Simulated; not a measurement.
DFT, LDA, plane waves, the program's default PAW files: VS4 (from the phase in space group 15, mp-541155) (S16V4), 20 atoms, spin-polarised from a ferromagnetic start (2 μB on V), ending non-magnetic. Basis and mesh were picked for this test and aren't claimed converged.

```yaml
cell: 8.41, 8.41, 7.01 Å; 108.1, 108.1, 79.5°
task: single point
k mesh: 4×4×4
hamiltonian.xc: lda
kind_of_files: paw
scf.occupations.method: fermi_dirac
scf.occupations.width: 0.05 eV
output.forces: true
magnetization.spin_polarized: true
binding of workers (--pin): off
k-point pools (--kpoint-pools): 1
memory maximum (--max-ram): 8GiB
accuracy: medium (default)
basis.precision: auto (default)
basis.xc_grid: 1 (default)
scf.eigensolver.kind: auto (default)
scf.mixing.algorithm: auto (default)
scf.mixing.preconditioner: auto (default)
scf.convergence.dr2_threshold: 1e-07 (default)
scf.lower_state_search: light (default)
k-points after symmetry (for each spin): 24
bands_at_the_start: 98
electrons: 148
plane waves at Γ: 8697
cutoff (eV): 420
FFT grid: 60×60×48
symmetry_operations: 4
```

One run each. The counts of a restarted run leave out the earlier run.

All on 4 threads. Base settings, kept where nothing else is said: earlier_run = none (default) (scf.initial_density.chi_scale, scf.initial_density.normalization, checkpoint.read, checkpoint.density_extrapolation, kpoints.initial_grid not set). The settings tried:
- checkpoint.read = first.ck, earlier_run = first_atom_moved_ang=0 orbitals_saved=false kpoints.mp_grid.grid=2×2×2
- scf.initial_density.chi_scale = 0.1
- checkpoint.read = first.ck, earlier_run = first_atom_moved_ang=0.1 orbitals_saved=false, checkpoint.density_extrapolation = none
- checkpoint.read = first.ck, earlier_run = first_atom_moved_ang=0.03 orbitals_saved=false
- checkpoint.read = first.ck, earlier_run = first_atom_moved_ang=0.1 orbitals_saved=false, checkpoint.density_extrapolation = follow_atoms
- checkpoint.read = first.ck, earlier_run = first_atom_moved_ang=0.03 orbitals_saved=true, checkpoint.density_extrapolation = none
- checkpoint.read = first.ck, earlier_run = first_atom_moved_ang=0.1 orbitals_saved=false
- checkpoint.read = first.ck, earlier_run = first_atom_moved_ang=0 orbitals_saved=false hamiltonian.xc=pbe
- kpoints.initial_grid = auto
- checkpoint.read = first.ck, earlier_run = first_atom_moved_ang=0 orbitals_saved=true scf.convergence.dr2_threshold=0.001
- checkpoint.read = first.ck, earlier_run = first_atom_moved_ang=0.3 orbitals_saved=false
- the base settings
- scf.initial_density.chi_scale = 0, scf.initial_density.normalization = cell
- checkpoint.read = first.ck, earlier_run = first_atom_moved_ang=0 orbitals_saved=false scf.convergence.dr2_threshold=0.001

### Question
Name the extremes by SCF iterations (all cycles of the run, searches included): fewest, most, and any that don't converge.

### Answer
Fewest SCF iterations (all cycles of the run, searches included), with those close behind: checkpoint.read = first.ck, earlier_run = first_atom_moved_ang=0 orbitals_saved=true scf.convergence.dr2_threshold=0.001 (2); checkpoint.read = first.ck, earlier_run = first_atom_moved_ang=0 orbitals_saved=false scf.convergence.dr2_threshold=0.001 (3). Most among those that reach the base run's result: kpoints.initial_grid = auto (26). All converged.

```
setting                                                                                                                                   SCF iterations (all cycles of the run, searches included)  applications of H to a band        end
----------------------------------------------------------------------------------------------------------------------------------------  ---------------------------------------------------------  ---------------------------  ---------
checkpoint.read = first.ck, earlier_run = first_atom_moved_ang=0 orbitals_saved=true scf.convergence.dr2_threshold=0.001                                                                          2                        26315  converged
checkpoint.read = first.ck, earlier_run = first_atom_moved_ang=0 orbitals_saved=false scf.convergence.dr2_threshold=0.001                                                                         3                        57158  converged
checkpoint.read = first.ck, earlier_run = first_atom_moved_ang=0 orbitals_saved=false kpoints.mp_grid.grid=2×2×2                                                                                  6                        68065  converged
checkpoint.read = first.ck, earlier_run = first_atom_moved_ang=0.03 orbitals_saved=false                                                                                                          7                        71896  converged
checkpoint.read = first.ck, earlier_run = first_atom_moved_ang=0.1 orbitals_saved=false                                                                                                           7                        76351  converged
checkpoint.read = first.ck, earlier_run = first_atom_moved_ang=0.3 orbitals_saved=false                                                                                                           9                        88818  converged
checkpoint.read = first.ck, earlier_run = first_atom_moved_ang=0.03 orbitals_saved=true, checkpoint.density_extrapolation = none                                                                  9                        75114  converged
checkpoint.read = first.ck, earlier_run = first_atom_moved_ang=0 orbitals_saved=false hamiltonian.xc=pbe                                                                                          9                        85482  converged
checkpoint.read = first.ck, earlier_run = first_atom_moved_ang=0.1 orbitals_saved=false, checkpoint.density_extrapolation = none                                                                 10                        88502  converged
the base settings                                                                                                                                                                                13                       118161  converged
scf.initial_density.chi_scale = 0.1                                                                                                                                                              13                       118161  converged
scf.initial_density.chi_scale = 0, scf.initial_density.normalization = cell                                                                                                                      13                       115542  converged
checkpoint.read = first.ck, earlier_run = first_atom_moved_ang=0.1 orbitals_saved=false, checkpoint.density_extrapolation = follow_atoms                                                         13                       113608  converged
kpoints.initial_grid = auto                                                                                                                                                                      26                       147717  converged
```

Keys are those of the program.
